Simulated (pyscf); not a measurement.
Optimised with ωB97X-D3(BJ)/def2-SVP in PySCF. Correlated levels are frozen-core, on RHF or UHF. ΔMP2 is the change of the MP2 total energy from the triple- to the quadruple-zeta basis.

What is the homolytic dissociation enthalpy (298 K, CCSD(T)/def2-TZVPP + ΔMP2(QZVPP)) of the Al–As bond of H₂Al–As=SiH₂, to AlH₂• + H₂Si=As•?

Al–As to AlH₂• + H₂Si=As•: 73.1 kcal/mol. The radicals are drawn with the spin at the cut bond; how far it spreads was not checked. Other isomers of H₂Si=As• were not searched in full and may lie lower. The CCSD(T) − MP2 part came from the unnamed code, without density fitting, on the same reference. A UHF reference is spin-contaminated (<S²> up to 1.14), which harms MP2 most. The frozen core leaves the outer d or s,p core shells of the metals and heavy elements correlated in the MP2 and CC values, and def2-TZVPP describes them poorly, which can shift differences by a few kcal/mol. Elements up to Kr have no core potential and no relativistic terms here.
